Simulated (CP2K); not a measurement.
Band structure of CaBr₂ (P1, 6 atoms in the cell).

```yaml
crystal:
  lattice:
    - [6.80812, 0.00000, 0.00000]
    - [0.00000, 6.80812, 0.00000]
    - [0.00000, 0.00000, 4.37987]
  atoms:
    - { symbol: Ca, position: [0.01819, 0.00823, 0.00694] }
    - { symbol: Ca, position: [0.49928, 0.49101, 0.51083] }
    - { symbol: Br, position: [0.79944, 0.19818, 0.51831] }
    - { symbol: Br, position: [0.19825, 0.80784, 0.49721] }
    - { symbol: Br, position: [0.30789, 0.29639, 0.97595] }
    - { symbol: Br, position: [0.67693, 0.69835, 0.99076] }
```

Level of theory: CP2K with PBEsol, GPW, DZVP-MOLOPT-SR-GTH basis, GTH-PBE potentials (GTH_POTENTIALS).

Settings: CUTOFF = 500 Ry; REL_CUTOFF = 60 Ry; KPOINTS/SCHEME = MONKHORST-PACK 2 2 3; GAMMA_CENTERED = T; XC_FUNCTIONAL = PBE:PBESOL; Ca/BASIS_SET = DZVP-MOLOPT-SR-GTH; Ca/POTENTIAL = GTH-PBE-q10; Br/BASIS_SET = DZVP-MOLOPT-SR-GTH; Br/POTENTIAL = GTH-PBE-q7; METHOD = GPW; EPS_DEFAULT = 1e-10; EXTRAPOLATION = USE_GUESS; NGRIDS = 5; SCF_GUESS = ATOMIC.

The starting cell comes from a database of computed structures (which also holds hypothetical and non-ambient phases and stackings), without a prior relaxation at this level. Its atoms were displaced at random from the sites of space group no. 136. Values carry the incompleteness of an atom-centred basis. The potentials were made for another functional than the one used.

**Question.** Predict the gap along the standard path and the places of the band edges.

**Answer.** The gap along the path is 4.23 eV, direct at Γ to within 0.01 eV.

Levels in eV from the top of the valence band on the SCF mesh, bands 21 to 25:
```json
[
 {"point": "Γ", "21": "-0.64", "22": "-0.40", "23": "-0.32", "24": "0.00", "25": "4.23"},
 {"point": "X", "21": "-1.01", "22": "-0.92", "23": "-0.47", "24": "-0.29", "25": "4.72"},
 {"point": "M", "21": "-0.95", "22": "-0.85", "23": "-0.74", "24": "-0.59", "25": "4.60"},
 {"point": "Z", "21": "-1.14", "22": "-0.94", "23": "-0.79", "24": "-0.65", "25": "5.21"},
 {"point": "R", "21": "-0.98", "22": "-0.88", "23": "-0.56", "24": "-0.50", "25": "4.70"},
 {"point": "A", "21": "-0.74", "22": "-0.61", "23": "-0.47", "24": "-0.36", "25": "5.09"}
]
```

Higher empty bands are left out: an atom-centred basis made for the valence describes them poorly.
